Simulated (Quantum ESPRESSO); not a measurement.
K₃NaH₄, space group Pm-3m (No. 221):

```xyz
8
Lattice="5.5235 0.0000 0.0000 0.0000 5.5235 0.0000 0.0000 0.0000 5.5235" Properties=species:S:1:pos:R:3 pbc="T T T"
K      0.0000     0.0000     2.7617
K      2.7617     0.0000     0.0000
K      0.0000     2.7617     0.0000
Na     2.7617     2.7617     2.7617
H      0.0000     0.0000     0.0000
H      2.7617     2.7617     0.0000
H      0.0000     2.7617     2.7617
H      2.7617     0.0000     2.7617
```
The cell comes from the Materials Project (a computed structure). It is K3NaH4 in Pm-3m; whether this form has been observed was not checked. Stability against distortions was not tested.

| site | Wyckoff letter | site symmetry |
|---|---|---|
| K | d | 4/mmm |
| Na | b | m-3m |
| H1 | a | m-3m |
| H2 | c | 4/mmm |

Cores are frozen.

**Question.** Where does symmetry force the field gradient to vanish or to be axial, and what does PBE PAW (JTH datasets; density from pw.x of a modified build of Quantum ESPRESSO, gradients reconstructed from it by a script) give?

**Answer.** 
```
site                                by symmetry  Vzz (a.u.)  η_Q
----  -----------------------------------------  ----------  ---
K     axial, η = 0 (an axis of order 3 or more)  under 0.02    –
Na                        vanishes (cubic site)           0    –
H1                        vanishes (cubic site)           0    –
H2    axial, η = 0 (an axis of order 3 or more)  under 0.02    –
```
